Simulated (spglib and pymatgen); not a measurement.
Space group P6₃/mcm (No. 193); a = b = 9.812 Å, c = 6.946 Å, α = β = 90.00°, γ = 120.00°

| atom | site | symmetry | x | y | z |
|---|---|---|---|---|---|
| La | 6g | m2m | 0.2666 | 0.2666 | 0.7500 |
| La | 4d | 3.2 | 0.3333 | 0.6667 | 0.0000 |
| In | 6g | m2m | 0.3895 | 0.3895 | 0.2500 |
| Br | 2b | -3.m | 0.0000 | 0.0000 | 0.0000 |

Q: Do the factor-group analysis of the Γ-point phonons.

A: Point group 6/mmm, 18 atoms in the primitive cell, 54 modes. Γ = 2A1g + 3A2g + B1g + 2B2g + 3E1g + 5E2g + 4A2u + 4B1u + 2B2u + 6E1u + 4E2u. Acoustic: A2u + E1u. IR active: 3A2u + 5E1u. Raman active: 2A1g + 3E1g + 5E2g. Silent: 3A2g + B1g + 2B2g + 4B1u + 2B2u + 4E2u. (Labels as in phonopy's character tables, standard setting.)

Coordinates from mp-631961 of the Materials Project (computed, not measured). (spglib and pymatgen; tolerance 0.01 Å.)
